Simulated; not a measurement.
# Stack of Sc2NOF MXene under Ta2COF MXene, unshifted in a perpendicular field

What dipole does a perpendicular field induce in the stack of Sc2NOF MXene under Ta2COF MXene, unshifted? A positive field points along +c.

Main program and level: unnamed code; plane-wave DFT, LDA, built-in PAW.

**1. Set-up**

The cell holds 10 atoms: 2 F, 2 Sc, 1 N, 2 O, 2 Ta and 1 C. Its edges and angles: a = 3.190 Å, b = 3.190 Å, c = 55.419 Å, α = 90.0°, β = 90.0°, γ = 120.0°. Regions: layer 1: Sc2NOF MXene, 5 atoms (1 F, 2 Sc, 1 N and 1 O); layer 2: Ta2COF MXene, 5 atoms (1 F, 2 Ta, 1 C and 1 O). Vacuum lies along c.

**2. Relaxation**

The starting cell is a guess, so the in-plane lattice and the atoms are relaxed first, with the slab cut off from its images along the normal.

Input file input.yaml:

```yaml
crystal:
  lattice:
    - [3.19033, 0.0, 0.0]
    - [-1.595165, 2.7629068265, 0.0]
    - [0.0, 0.0, 55.4186770548]
  atoms:
    - { symbol: F, position: [0.3333333333, 0.6666666667, 0.3897602965] }
    - { symbol: Sc, position: [0.6666666667, 0.3333333333, 0.4086240926] }
    - { symbol: "N", position: [0.0, 0.0, 0.4310842682] }
    - { symbol: Sc, position: [0.3333333333, 0.6666666667, 0.453544444] }
    - { symbol: O, position: [0.6666666667, 0.3333333333, 0.4754888719] }
    - { symbol: F, position: [0.3333333333, 0.6666666667, 0.5260133548] }
    - { symbol: Ta, position: [0.6666666667, 0.3333333333, 0.5435155733], spin: 1.0 }
    - { symbol: C, position: [0.0, 0.0, 0.5664848192] }
    - { symbol: Ta, position: [0.3333333333, 0.6666666667, 0.589454065], spin: 1.0 }
    - { symbol: O, position: [0.6666666667, 0.3333333333, 0.6102397035] }
  periodic: [true, true, false]
magnetization:
  spin_polarized: true
kpoints:
  mp_grid: { grid: [12, 12, 1] }
hamiltonian:
  xc: lda
scf:
  occupations: { method: fermi_dirac, width: 0.05 }
  convergence: { dr2_threshold: 1.0e-09 }
relax:
  f_tol: 0.004
  max_steps: 90
  cell: {}
output:
  write_potential: true
  write_density: true
  volumetric_format: npy
```

On the command line:

```
$ dft run input.yaml --threads 4 --pin off --max-ram 12288MiB --backend cpu --events-out ev --progress --plain --runs-dir out
```

Numbers of over 12 decimals in the logs are rounded to 6 here.

The program printed:

```text
Warning: relax.cell: scf.convergence.dr2_threshold = 1e-9 eV is looser than the 2.0256462616e-10 eV advised for a relaxation that steers and ends on the stress (1e-10 eV for each atom of the cell: 10, times the square of relax.cell.stress_2d_tol = 0.05 N/m over 22.2 Å (the atoms' height at the walk's start and 5 Å past either face), 2.250e-2 GPa, over a crystal's default 0.05). What an SCF threshold leaves in a stress goes as its square root, and in the free energy as the threshold itself, and one threshold admits the most on a small cell: [figures from the program's tests cut] Set scf.convergence.dr2_threshold to 2.0256462616e-10 eV or tighter. [rest of the remark cut]
Engine: dft, aarch64-unknown-linux-gnu
Pseudopotentials: kind: paw
Pseudopotential: F, paw, valence charge 7, recommended cutoff 420 eV (normal), F.paw
Pseudopotential: Sc, paw, valence charge 11, recommended cutoff 420 eV (normal), Sc.paw
Pseudopotential: N, paw, valence charge 5, recommended cutoff 420 eV (normal), N.paw
Pseudopotential: O, paw, valence charge 6, recommended cutoff 420 eV (normal), O.paw
Pseudopotential: Ta, paw, valence charge 13, recommended cutoff 420 eV (normal), Ta.paw
Pseudopotential: C, paw, valence charge 4, recommended cutoff 420 eV (normal), C.paw
Functional definition: SPW92
  exchange = slater_x
  correlation = pw_c
Crystal: 10 atoms, lattice volume = 488.493 Å³
Basis set: ecut = 420 eV, 9641 PW (Γ)
Bands: 53, of which v1, the nominal top of the filled ones, is band 42 counted from 1 (41 counted from 0)
Symmetry: 6 space group operations
Space group: P3m1 (ITA 156), of the structure as read, at distance tolerance 7.9e-5 Å
Magnetic group: BNS 156.49 (UNI 1279), of the structure as read, at distance tolerance 7.9e-5 Å
k-points: 19 of 144 (time reversal used)
Non-local potential: F, projectors of the file, l = 0: 2, l = 1: 2, l = 2: 1
Non-local potential: Sc, projectors of the file, l = 0: 3, l = 1: 2, l = 2: 3, l = 3: 1
Non-local potential: N, projectors of the file, l = 0: 2, l = 1: 2, l = 2: 1
Non-local potential: O, projectors of the file, l = 0: 2, l = 1: 2, l = 2: 1
Non-local potential: Ta, projectors of the file, l = 0: 3, l = 1: 2, l = 2: 2, l = 3: 1
Non-local potential: C, projectors of the file, l = 0: 2, l = 1: 2, l = 2: 1
PAW form: soft (Blöchl's): semilocal exchange-correlation on the pseudo side does not see the compensation charge
PAW frozen core: F, regenerated for the run's functional, and the local potential with it (the file was generated under x = pbe(κ = 0.804, μ = 0.219515), c = pbe(β = 0.066725))
PAW frozen core: Sc, regenerated for the run's functional, and the local potential with it (the file was generated under x = pbe(κ = 0.804, μ = 0.219515), c = pbe(β = 0.066725))
PAW frozen core: N, regenerated for the run's functional, and the local potential with it (the file was generated under x = pbe(κ = 0.804, μ = 0.219515), c = pbe(β = 0.066725))
PAW frozen core: O, regenerated for the run's functional, and the local potential with it (the file was generated under x = pbe(κ = 0.804, μ = 0.219515), c = pbe(β = 0.066725))
PAW frozen core: Ta, regenerated for the run's functional, and the local potential with it (the file was generated under x = pbe(κ = 0.804, μ = 0.219515), c = pbe(β = 0.066725))
PAW frozen core: C, regenerated for the run's functional, and the local potential with it (the file was generated under x = pbe(κ = 0.804, μ = 0.219515), c = pbe(β = 0.066725))
PAW one-centre angular grid: F, 110 points (default); XC on 64 Gauss nodes
PAW one-centre angular grid: Sc, 590 points (default); XC on 64 Gauss nodes
PAW one-centre angular grid: N, 110 points (default); XC on 64 Gauss nodes
PAW one-centre angular grid: O, 110 points (default); XC on 64 Gauss nodes
PAW one-centre angular grid: Ta, 590 points (default); XC on 64 Gauss nodes
PAW one-centre angular grid: C, 110 points (default); XC on 64 Gauss nodes
Starting moments: Σ|m| = 2 μB on 2 of 10 sites
Initial wavefunctions: pseudopotential atomic-orbital guess
Functional: x = slater, c = lda
SCF iter   1: F=—  HF=-26878.886983 eV  |F-HF|=—  |Δ(HF+E_count)|=         —  Δρ=3.85e-2 (↑3.85e-2 ↓3.57e-2)  dr2=5.91e1  dr2_m=1.65e-1  M=0.572 μB ∫|m|=0.644 μB  β_m=0.30  ethr=3.10e-3  ⟨swp⟩=11.5  Hψ=13138  notcnv=0  defer=7
Mixer restart at iter 1: flushing history
preconditioner: auto → LDOS  [metal: Δε(μ)=0.080 eV  Ē_g=10.844 eV  σ=0.050 eV  W_gap=0.38  n_scr=34 (ndim 8)  ℏωp=11.5 eV  f_vac=0.723  D(μ)=2.47/eV (n_scr^D=16)]
spin=Collinear: LDOS preconditioning applied to the charge; magnetization (m = ρ↑ − ρ↓) channel mixes plain (no charge-response kernel on spin).
SCF iter   2: F=—  HF=-26870.436383 eV  |F-HF|=—  |Δ(HF+E_count)|=    8.45e0  Δρ=1.71e-2 (↑1.71e-2 ↓1.43e-2)  dr2=1.60e1  dr2_m=1.01e-1  M=0.407 μB ∫|m|=0.501 μB  β_m=0.41  ethr=3.10e-3  ⟨swp⟩=6.3  Hψ=6043  notcnv=0  defer=144
SCF iter   3: F=—  HF=-26868.502614 eV  |F-HF|=—  |Δ(HF+E_count)|=    1.93e0  Δρ=7.14e-3 (↑7.14e-3 ↓6.11e-3)  dr2=5.10e0  dr2_m=3.18e-2  M=0.210 μB ∫|m|=0.299 μB  β_m=0.55  ethr=3.10e-3  ⟨swp⟩=6.4  Hψ=5270  notcnv=0  defer=124
SCF iter   4: F=—  HF=-26868.363881 eV  |F-HF|=—  |Δ(HF+E_count)|=   1.39e-1  Δρ=2.62e-3 (↑2.62e-3 ↓2.30e-3)  dr2=3.75e-1  dr2_m=6.74e-3  M=0.119 μB ∫|m|=0.173 μB  β_m=0.60  ethr=3.10e-3  ⟨swp⟩=4.8  Hψ=3124  notcnv=0  defer=97
SCF iter   5: F=—  HF=-26868.361788 eV  |F-HF|=—  |Δ(HF+E_count)|=   2.09e-3  Δρ=1.22e-3 (↑1.22e-3 ↓1.14e-3)  dr2=1.09e-1  dr2_m=1.21e-3  M=0.046 μB ∫|m|=0.077 μB  β_m=0.74  ethr=4.52e-4  ⟨swp⟩=5.5  Hψ=4161  notcnv=0  defer=97
SCF iter   6: F=—  HF=-26868.364718 eV  |F-HF|=—  |Δ(HF+E_count)|=         —  Δρ=9.52e-4 (↑8.42e-4 ↓9.52e-4)  dr2=4.39e-2  dr2_m=5.48e-4  M=0.004 μB ∫|m|=0.020 μB  β_m=0.74  ethr=1.31e-4  ⟨swp⟩=5.2  Hψ=3788  notcnv=0  defer=85
SCF iter   7: F=—  HF=-26868.362368 eV  |F-HF|=—  |Δ(HF+E_count)|=   2.35e-3  Δρ=3.91e-4 (↑3.91e-4 ↓3.88e-4)  dr2=8.63e-3  dr2_m=1.17e-5  M=0.000 μB ∫|m|=0.006 μB  β_m=0.71  ethr=5.29e-5  ⟨swp⟩=2.7  Hψ=3141  notcnv=0  defer=84
SCF iter   8: F=—  HF=-26868.361594 eV  |F-HF|=—  |Δ(HF+E_count)|=   7.74e-4  Δρ=1.16e-4 (↑1.16e-4 ↓1.10e-4)  dr2=2.70e-3  dr2_m=6.34e-6  M=-0.000 μB ∫|m|=0.002 μB  β_m=0.76  ethr=1.04e-5  ⟨swp⟩=3.3  Hψ=3781  notcnv=0  defer=84
SCF iter   9: F=—  HF=-26868.361579 eV  |F-HF|=—  |Δ(HF+E_count)|=   1.58e-5  Δρ=6.57e-5 (↑6.36e-5 ↓6.57e-5)  dr2=8.16e-4  dr2_m=6.82e-7  M=-0.000 μB ∫|m|=0.001 μB  β_m=0.72  ethr=3.25e-6  ⟨swp⟩=2.2  Hψ=2701  notcnv=0  defer=84
[...]
relax step  16: F+E_penalty+E_count = -26871.04247257 eV  Δ(F+E_penalty+E_count) = -9.109e-6 eV  max|allowed force component| = 1.537e-3 eV/Å  Δτ_max = 0.0002 Å  P = -0.002 N/m  Ω = 472.761 Å³  energy of the carried Pulay correction = +7.194e-4 eV  fix = [c, alpha, beta]  reactions: c -0.000 N/m  (5 SCF iters, accepted)
iter 1 solved again at ethr=1.75e-7 eV; its pass at ethr=3.10e-3 eV (dr2=1.45e-4 eV) is discarded
SCF iter   1: F=—  HF=-26871.042022 eV  |F-HF|=—  |Δ(HF+E_count)|=         —  Δρ=4.01e-6 (↑4.01e-6 ↓4.01e-6)  dr2=5.15e-8  dr2_m=4.34e-11  M=0.000 μB ∫|m|=0.000 μB  β_m=0.65  ethr=1.75e-7  ⟨swp⟩=7.5  Hψ=23856  notcnv=0
eigensolver tolerance schedule: the retry pair's looser diagonalisation over-reported the residual by 2820.34 of it (diagonalisation noise at 0.19 of the residual, at the tolerance the schedule requests for it); recorded, not acted on — ethr = c·dr2/N_el stays at c = 1.0e-1
preconditioner: auto → LDOS  [metal: Δε(μ)=0.056 eV  Ē_g=9.688 eV  σ=0.050 eV  W_gap=0.27  n_scr=32 (ndim 8)  ℏωp=11.7 eV  f_vac=0.749  D(μ)=1.52/eV (n_scr^D=12)]
spin=Collinear: LDOS preconditioning applied to the charge; magnetization (m = ρ↑ − ρ↓) channel mixes plain (no charge-response kernel on spin).
SCF iter   2: F=—  HF=-26871.041688 eV  |F-HF|=—  |Δ(HF+E_count)|=   3.33e-4  Δρ=1.68e-6 (↑1.68e-6 ↓1.67e-6)  dr2=2.90e-8  dr2_m=7.19e-12  M=0.000 μB ∫|m|=0.000 μB  β_m=0.44  ethr=6.20e-11  ⟨swp⟩=5.9  Hψ=7966  notcnv=0
SCF iter   3: F=—  HF=-26871.041688 eV  |F-HF|=—  |Δ(HF+E_count)|=   3.57e-9  Δρ=9.24e-7 (↑9.24e-7 ↓9.23e-7)  dr2=3.13e-9  dr2_m=4.28e-12  M=0.000 μB ∫|m|=0.000 μB  β_m=0.53  ethr=3.49e-11  ⟨swp⟩=2.9  Hψ=3432  notcnv=0
SCF iter   4: F=—  HF=-26871.041688 eV  |F-HF|=—  |Δ(HF+E_count)|=  1.82e-10  Δρ=3.26e-7 (↑3.24e-7 ↓3.26e-7)  dr2=1.32e-9  dr2_m=4.69e-13  M=0.000 μB ∫|m|=0.000 μB  β_m=0.47  ethr=3.77e-12  ⟨swp⟩=3.3  Hψ=4376  notcnv=0
SCF iter   5: F=-26871.041688 eV  HF=-26871.041688 eV  |F-HF|=6.40e-10  |Δ(HF+E_count)|=  6.69e-10  Δρ=6.19e-8 (↑6.09e-8 ↓6.19e-8)  dr2=4.70e-11  dr2_m=6.01e-14  M=0.000 μB ∫|m|=0.000 μB  ethr=1.20e-12  ⟨swp⟩=18.8  Hψ=17156  notcnv=0
the starting moments were not kept: the SCF closed with an absolute magnetisation of 1.2e-7 μB, where they sum to 2 μB in size (2 sites). That is at most 0.1 of that sum. Measured as dr2_m measures the in/out step, that magnetisation stands 2.6e-15 eV from none, at or under the dr2_threshold of 1.0e-9 eV: it is no larger than a step whose dr2_m would equal this threshold.
SCF 17 converged in 5 iterations: F = -26871.041688 eV  dr2 = 4.70e-11
relax step  17: F+E_penalty+E_count = -26871.04168843 eV  Δ(F+E_penalty+E_count) = +7.841e-4 eV  max|allowed force component| = 1.523e-3 eV/Å  Δτ_max = 0.0000 Å  P = -0.012 N/m  Ω = 472.761 Å³  fix = [c, alpha, beta]  reactions: c -0.000 N/m  stress off target by 1.21e-2 N/m on what of the cell is left free  SCF on the basis re-selected at this cell (its energy is not comparable with the rows above)  (5 SCF iters)
basis re-selected at this cell: Δ(F+E_penalty+E_count) = +7.841e-4 eV, ΔP = -0.010 N/m vs the last step (what re-selecting the basis moved, of the pressure what is left beyond the Pulay correction that the steps carried, after the strain that the cell walked since its last selection, with what the two solves' SCF thresholds leave and, on support functions, any second-order correction that the steps lacked; it is no m [...]
WARN: The output density's exchange-correlation potential varies sharply where the density is thin. Do not read a vacuum level from v_tot or v_xc, or from such a field of the output density. On a cell that repeats whose density bears no net charge and no dipole along the vacuum's axis use v_es (v_loc + v_h of the components); under efield.dipole_correction with no amplitude use v_es + v_field, which holds any externa [...]
SCF converged after 5 iterations
Magnetization: 0.0000 μB (41.5000 up, 41.5000 down)
Absolute magnetization: 0.0000 μB (∫|ρ↑−ρ↓|, with the PAW one-centre terms)
Spin contamination: 0.0000 ħ² per cell (⟨S²⟩ above its minimum at these occupations)
Per-site moments (μB) at R_I (Å): [(-2.8185651011742156e-10, 0.886432), (2.527662033312106e-10, 0.864299), (-6.364997104531134e-10, 0.864299), (6.534848335899868e-10, 0.808288), (-2.6713448916790543e-9, 0.808288), (-1.4937539713197735e-8, 0.932898), (1.8837760300329656e-8, 0.874172), (-8.334159690836205e-9, 0.874172), (-3.4896169694082446e-9, 0.862165), (-1.6883241855558312e-9, 0.862165)]
Free energy (F): -26871.041688 eV
Harris-Foulkes:  -26871.041688 eV  (|F-HF|=6.40e-10)
Internal energy: -26871.027924 eV  (E = F + TS)
E sigma→0 (E₀):  -26871.034806 eV
Entropy (-TS):   -0.013764 eV (-1.376 meV/atom)
Fermi energy:    -4.524306 eV
--- Per-component energies (eV) ---
  E_band       = -2078.605783
  E_kinetic    = 2250.005136
  E_local      = -703751.097163  (includes V_loc(G=0)·N_el)
  E_nonlocal   = 534.146948
  E_hartree    = 350395.718802
  E_xc         = -1055.953244
  E_vxc        = -1199.227678  (∫ρ·V_xc dr)
  E_paw        = -18995.948277  (= ΣΔE_a)
  E_vpaw       = -703.880503  (= ΣTr[D̂ρ^β])
  E_aug_tail   = 0.009455  (compensation charges beyond the density's cutoff)
  E_ewald      = 343750.399545
  E_core_change = 1.690874  (= ΣΔE_core)
  E_smearing   = -0.013764  (= −TS)
  E_closure    = -0.000000  (closes the sum)
  Σ components = -26871.041688   (vs F -26871.041688, Δ=0.00e0)
--- Forces (eV/Å), atoms counted from 1 ---
  atom   1  F      0.00000000     0.00000000     0.00038377
  atom   2  Sc     0.00000000    -0.00000000     0.00018799
  atom   3  N      0.00000000     0.00000000     0.00078507
  atom   4  Sc     0.00000000     0.00000000     0.00023611
  atom   5  O      0.00000000     0.00000000     0.00036861
  atom   6  F      0.00000000     0.00000000     0.00118806
  atom   7  Ta    -0.00000000    -0.00000000     0.00069531
  atom   8  C      0.00000000     0.00000000    -0.00112056
  atom   9  Ta     0.00000000    -0.00000000     0.00118834
  atom  10  O      0.00000000    -0.00000000     0.00010693
  max |Σ_I F_I| component: 4.02e-3 eV/Å
--- 2D stress c σ (N/m, compression-positive) ---
       -0.012121       0.000000       0.000000
        0.000000      -0.012121      -0.000000
        0.000000      -0.000000      -0.000000
  P = ½ c Tr σ = -0.0121 N/m
--- Band table (eV; the first three rows and the last of 38) ---
  k-point 0 ↑: bands = [... 38 lower, -7.9347, -7.9347, -5.5473, -5.5473, -4.5557, -3.6090, -3.6090, -3.2841, ... 7 higher]
  k-point 1 ↑: bands = [... 38 lower, -8.0055, -7.9850, -5.7088, -5.3797, -4.4791, -3.7469, -3.5211, -3.1754, ... 7 higher]
  k-point 2 ↑: bands = [... 38 lower, -8.1045, -8.0400, -6.0484, -4.9137, -4.4322, -3.9582, -3.2799, -3.1149, ... 7 higher]
  k-point 18 ↓: bands = [... 38 lower, -8.8217, -8.1354, -4.8095, -4.4992, -3.8371, -3.4516, -3.2722, -2.9407, ... 7 higher]
  the weakly bound empty levels are not read free of the cell's end (no_gap_told)
--- Relaxed structure (15 steps of the walk, 14 accepted, 2 SCFs on fresh bases) ---
  F+E_penalty+E_count = -26871.04168843 eV   max|allowed force component| = 1.523e-3 eV/Å   (the final SCF, on the basis selected at the relaxed cell)
  cell:  # Å, volume = 472.7610 Å³
    - [3.138538, 0, 0]
    - [-1.569269, 2.718054, 0]
    - [0, 0, 55.4186770548]
  atoms:
    - { symbol: F, position: [0.333333, 0.666667, 0.397238] }
    - { symbol: Sc, position: [0.666667, 0.333333, 0.418082] }
    - { symbol: N, position: [0, 0, 0.437065] }
    - { symbol: Sc, position: [0.333333, 0.666667, 0.464965] }
    - { symbol: O, position: [0.666667, 0.333333, 0.478421] }
    - { symbol: F, position: [0.333333, 0.666667, 0.515728] }
    - { symbol: Ta, position: [0.666667, 0.333333, 0.540146] }
    - { symbol: C, position: [0, 0, 0.559975] }
    - { symbol: Ta, position: [0.333333, 0.666667, 0.581897] }
    - { symbol: O, position: [0.666667, 0.333333, 0.600692] }
```

Wall time 12 min (4 threads of Arm Neoverse V1, shared host); peak memory 1.5 GiB.

Relaxation path:

| step | energy less that of the first step (eV) | largest force component (eV/Å) | volume (Å³) |
| --- | --- | --- | --- |
| 1 | 0.0000 | 5.6974 | 488.49 |
| 2 | -2.2478 | 2.0973 | 476.67 |
| 3 | -2.5930 | 0.7287 | 461.15 |
| 4 | -2.6622 | 0.3247 | 470.47 |
| 5 | -2.6861 | 0.3236 | 473.23 |
| 6 | -2.6880 | 0.1738 | 473.55 |
| 7 | -2.6916 | 0.1308 | 473.63 |
| 8 | -2.6942 | 0.0467 | 473.28 |
| 9 | -2.6942 | 0.0838 | 473.16 |
| 10 | -2.6943 | 0.0051 | 473.23 |
| 11 | -2.6941 | 0.0098 | 473.42 |
| 12 | -2.6942 | 0.0022 | 473.39 |
| 13* | -2.6801 | 0.0017 | 473.39 |
| 14 | -2.6809 | 0.0060 | 472.79 |
| 15 | -2.6809 | 0.0042 | 472.77 |
| 16 | -2.6809 | 0.0015 | 472.76 |
| 17* | -2.6801 | 0.0015 | 472.76 |

Relaxation steps marked * repeat the geometry before them on a plane-wave basis chosen anew for their cell, so energy and pressure can jump there. Relaxation step 9 was tried and not accepted.

The run keeps the 6 symmetry operations that it works with, so distortions that break them were not tested.

```csv
cell as run,before,after,change
a (Å),3.190,3.139,-1.6 %
b (Å),3.190,3.139,-1.6 %
```

The atoms that moved most (Å, along periodic axes as changes of fractional coordinates times the final cell, across vacuum about the mean position):

| atom | dx | dy | dz | length |
| --- | --- | --- | --- | --- |
| Sc4 | 0.000 | 0.000 | 0.633 | 0.633 |
| F6 | 0.000 | 0.000 | -0.570 | 0.570 |
| O10 | 0.000 | 0.000 | -0.529 | 0.529 |
| Sc2 | 0.000 | 0.000 | 0.524 | 0.524 |
| Ta9 | 0.000 | 0.000 | -0.419 | 0.419 |
| F1 | 0.000 | 0.000 | 0.414 | 0.414 |
| C8 | 0.000 | 0.000 | -0.361 | 0.361 |
| N3 | 0.000 | 0.000 | 0.331 | 0.331 |

Final coordinates:

```cif
data_structure
_symmetry_space_group_name_H-M 'P 1'
_symmetry_Int_Tables_number 1
_cell_length_a 3.1385
_cell_length_b 3.1385
_cell_length_c 55.4187
_cell_angle_alpha 90.000
_cell_angle_beta 90.000
_cell_angle_gamma 120.000
_cell_volume 472.76
loop_
_atom_site_label
_atom_site_type_symbol
_atom_site_fract_x
_atom_site_fract_y
_atom_site_fract_z
_atom_site_occupancy
F1 F 0.33333 0.66667 0.39724 1
Sc2 Sc 0.66667 0.33333 0.41808 1
N3 N 0.00000 0.00000 0.43707 1
Sc4 Sc 0.33333 0.66667 0.46497 1
O5 O 0.66667 0.33333 0.47842 1
F6 F 0.33333 0.66667 0.51573 1
Ta7 Ta 0.66667 0.33333 0.54015 1
C8 C 0.00000 0.00000 0.55997 1
Ta9 Ta 0.33333 0.66667 0.58190 1
O10 O 0.66667 0.33333 0.60069 1
```

Numbers from this step:

```
energy at zero smearing : -26871.0348 eV
```

The lattice constant a goes from 3.190 to 3.139 Å.

(Continued in part 2 of 3.)

[Logs are printed without paths, hosts, clocks, repeated set-up lines and the standing remarks that a program may print on its own settings, such as how far it seeks lower states.]

[Hosts, paths, dates, database ids (printed as entryN), source tags and the programs' standing remarks are cut or masked in the printed files.]

[Maps of the electrostatic potential energy from the program leave out the sawtooth potential of an applied field or a dipole correction, so their vacuum need not be flat; planar profiles and work functions include it.]
